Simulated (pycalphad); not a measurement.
## Phase fractions of Zn-0.83Cu (at.%)

All values are pycalphad results on the COST 507 light-alloy database (1999) (1 atm), not direct measurements. The database dates from 1999; later assessments differ in places, in temperatures and in the compounds included. Amounts are mole fractions of atoms. Diffusion is slow at the low end, where real alloys seldom reach equilibrium.

| T (°C) | liquid | hcp (Zn) | hcp |
|---|---|---|---|
| 252 | - | 1.000 | - |
| 227 | - | 0.994 | 0.006 |
| 202 | - | 0.985 | 0.015 |
| 177 | - | 0.977 | 0.023 |
| 152 | - | 0.970 | 0.030 |
| 127 | - | 0.965 | 0.035 |
| 102 | - | 0.960 | 0.040 |
| 77 | - | 0.956 | 0.044 |
| 52 | - | 0.953 | 0.047 |
| 27 | - | 0.951 | 0.049 |

In Cu-Zn the hcp model also describes the ε phase near CuZn₄.
